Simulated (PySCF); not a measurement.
CF3O3S, SMILES FC(S(=O)(=O)[O])(F)F (connectivity only; charge and spin as stated), charge -1, multiplicity 1.

The structure is a stationary point at PBE0-D3(BJ)/def2-SVPD. The multiplicity is an assumed one; no other spin state was optimised. The isomer is the one that the SMILES or the coordinates give; other isomers of the formula were not compared.

Level of theory: PBE/def2-SVPD in PySCF.

Gas-phase values at a fixed geometry.

Computed frontier levels, gap, dipole moment and polarisability:
```yaml
highest_occupied_level: -1.46 eV
lowest_empty_level: 3.73 eV
orbital_gap: 5.19 eV
dipole_moment_about_the_centre_of_nuclear_charge: 4.19 D
mean_static_polarisability: 56.6 bohr³ (8.38 Å³)
polarisability_principal_values: 55.5, 55.5, 58.7 bohr³
```
